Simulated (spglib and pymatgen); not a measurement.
**ErTm₃: one structure**

Space group P6₃/mmc (No. 194); a = 7.0638 Å, b = 7.0638 Å, c = 5.6857 Å, α = 90.00°, β = 90.00°, γ = 120.00°

```csv
atom,site,symmetry,x,y,z
Er,2d,-6m2,0.6667,0.3333,0.2500
Tm,6h,mm2,0.1664,0.3329,0.2500
```

List the spots of the zero-order Laue zone for the beam along [211].

one of each Friedel pair, out to 0.96 1/Å (kinematic intensities, thin crystal, no double diffraction; above 0.5 % of the strongest):

| hkl | g (1/Å) | d (Å) | I (%) |
|---|---|---|---|
| 2 -2 -2 | 0.480 | 2.082 | 32 |
| 0 2 -2 | 0.480 | 2.082 | 32 |
| 2 -4 0 | 0.566 | 1.766 | 100 |
| 2 0 -4 | 0.776 | 1.289 | 14 |
| 4 -6 -2 | 0.934 | 1.071 | 9.5 |
| 2 -6 2 | 0.934 | 1.071 | 9.5 |
| 4 -4 -4 | 0.960 | 1.041 | 8.9 |
| 0 4 -4 | 0.960 | 1.041 | 8.9 |

Coordinates from mp-1184302 of the Materials Project (computed, not measured). (spglib and pymatgen; tolerance 0.01 Å.)
